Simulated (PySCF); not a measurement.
Gas-phase reaction: 4 GeHCl₃ + 2 F₂ → GeH₂F₂ + 3 GeCl₄ + 2 HF

Energies from PySCF, thermal terms from the rigid-rotor harmonic-oscillator model, ideal gas at 1 bar. † marks an energy on the PBE0/def2-TZVP geometry and frequencies; other levels use their own. 6-31G* has spherical d functions here. All species are closed-shell singlets. B3LYP is the form with VWN-RPA correlation. Ge: all electrons, no relativistic terms. GeH₂F₂: computed as isolated molecules; such fragments, hydroxides, amides, oligomers or adducts are transient or little studied in the gas.

LDA/def2-TZVP† gives ΔH°(298 K) = -1116 kJ.

What do B3LYP/6-31G*, HF/def2-TZVP†, B3LYP/def2-TZVP† give?

B3LYP/6-31G*: -989 kJ; HF/def2-TZVP†: -1221 kJ; B3LYP/def2-TZVP†: -1111 kJ. For scale, ΔH°(298 K) is -1116 kJ at this level, -1139 kJ at ωB97M-V/def2-TZVP†, and runs from -1236 to -858 kJ over the 20 levels computed.
